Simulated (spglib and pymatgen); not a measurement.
Simulated powder pattern, Fe Kα, λ = 1.93735 Å (kinematic, ideal powder, no thermal factors, no anomalous dispersion; the 14 strongest lines at most, above 1 %, up to 2θ = 90°):

```tsv
2θ (°)	I/Imax (%)
34.23	41
38.87	57
40.12	83
40.33	74
47.03	27
48.71	100
49.33	41
49.57	89
53.11	47
53.68	37
56.58	30
57.20	30
63.64	30
65.03	29
```

Problem. Which structure gives this pattern?
(A) K3YF6, P2₁/c (No. 14), a = 6.2823 Å, b = 6.5670 Å, c = 10.7795 Å, α = γ = 90.00°, β = 124.17°
(B) K2GeF6, P6₃mc (No. 186), a = b = 5.6851 Å, c = 9.2268 Å, α = β = 90.00°, γ = 120.00°
(C) K2BeF4, Pnma (No. 62), a = 7.2584 Å, b = 5.6201 Å, c = 9.7994 Å, α = β = γ = 90.00°
(D) K2ZrF6, C2/c (No. 15), a = 6.5426 Å, b = 11.3894 Å, c = 6.9419 Å, α = γ = 90.00°, β = 90.53°

Solution. C, K2BeF4, Pnma (No. 62), a = 7.2584 Å, b = 5.6201 Å, c = 9.7994 Å, α = β = γ = 90.00°

Other candidates: K2GeF6, DFT-relaxed, Materials Project mp-14168; K3YF6, DFT-relaxed, Materials Project mp-13230; K2ZrF6, DFT-relaxed, Materials Project mp-5450.

The structure is the DFT-relaxed one (GGA, GGA+U or r2SCAN) of Materials Project entry mp-5185. (spglib and pymatgen; tolerance 0.01 Å.)
